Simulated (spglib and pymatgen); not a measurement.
Space group I-4m2 (No. 119); a = b = 4.2836 Å, c = 10.3819 Å, α = β = γ = 90.00°

```
atom  site  symmetry       x       y       z
----  ----  --------  ------  ------  ------
La      2a      -4m2  0.0000  0.0000  0.0000
Ge      4e      2mm.  0.0000  0.0000  0.3697
Ru      2c      -4m2  0.0000  0.5000  0.2500
Ir      2d      -4m2  0.5000  0.0000  0.2500
```

**Question.** How many optical modes are there at Γ, of which symmetry, and which show in IR and Raman spectra?

**Answer.** Point group -42m, 5 atoms in the primitive cell, 15 modes. Γ = A1 + 4B2 + 5E. Acoustic: B2 + E. IR active: 3B2 + 4E. Raman active: A1 + 3B2 + 4E. Silent: none. (Labels as in phonopy's character tables, standard setting.)

Structure: Materials Project mp-1222835, relaxed with DFT. Worked out with spglib and pymatgen to 0.01 Å.
